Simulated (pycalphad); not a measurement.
All values are pycalphad results on the COST 507 light-alloy database (1999) (1 atm), not direct measurements. The database dates from 1999; later assessments differ in places, in temperatures and in the compounds included. Phase fractions are per mole of atoms. Diffusion is slow at the low end, where real alloys seldom reach equilibrium.

Task: Give the equilibrium state of Cu-0.07Y (at.%) at 277 °C.

Result: 
```
T = 550.00 K, P = 101325 Pa, N = 1 mol of atoms
G = -20436 J/mol, H = 6381 J/mol, S = 48.76 J/(mol K)  (SER reference)
chemical potentials (J/mol): Cu -20371, Y -113016
phase             fraction      x(Cu)       x(Y)
FCC_A1              0.9951     1.0000      1e-14
CU6Y                0.0049     0.8562     0.1438
```

Task: Give the equilibrium state of Cu-0.07Y (at.%) at 952 °C.

Result: FCC_A1, fraction 0.990, with <0.01 Y at.%; LIQUID, fraction 0.010, with 6.9 Y at.%.

Database names, with the compositions (at.%) that they take in these runs: CU6Y: Cu 85-87 Y 13-15. FCC_A1 is fcc.
